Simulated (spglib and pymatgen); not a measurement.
Simulated powder pattern, Fe Kα, λ = 1.93735 Å (kinematic, ideal powder, no thermal factors, no anomalous dispersion; the 14 strongest lines at most, above 1 %, up to 2θ = 90°):

```tsv
2θ (°)	I/Imax (%)
16.66	66
26.29	20
26.68	25
36.94	11
37.43	26
38.18	12
40.69	100
47.45	30
47.76	46
51.53	28
64.38	23
65.65	14
65.74	17
88.11	12
```

Task: Which structure gives this pattern?
A) CsCl, Pm-3m (No. 221), a = b = c = 4.1437 Å, α = β = γ = 90.00°
B) Sc4C3, I-43d (No. 220), a = b = c = 7.2144 Å, α = β = γ = 90.00°
C) ScI3, P6₃/mmc (No. 194), a = b = 10.8119 Å, c = 3.8134 Å, α = β = 90.00°, γ = 120.00°
D) Sc5Cl8, C2/m (No. 12), a = 18.6877 Å, b = 3.5697 Å, c = 13.3743 Å, α = γ = 90.00°, β = 134.31°

Result: D, Sc5Cl8, C2/m (No. 12), a = 18.6877 Å, b = 3.5697 Å, c = 13.3743 Å, α = γ = 90.00°, β = 134.31°

Other candidates: ScI3, DFT-relaxed, Materials Project mp-1186991; Sc4C3, DFT-relaxed, Materials Project mp-15661; CsCl, DFT-relaxed, Materials Project mp-22865.

Structure: Materials Project mp-542449, relaxed with DFT. (spglib and pymatgen; tolerance 0.01 Å.)
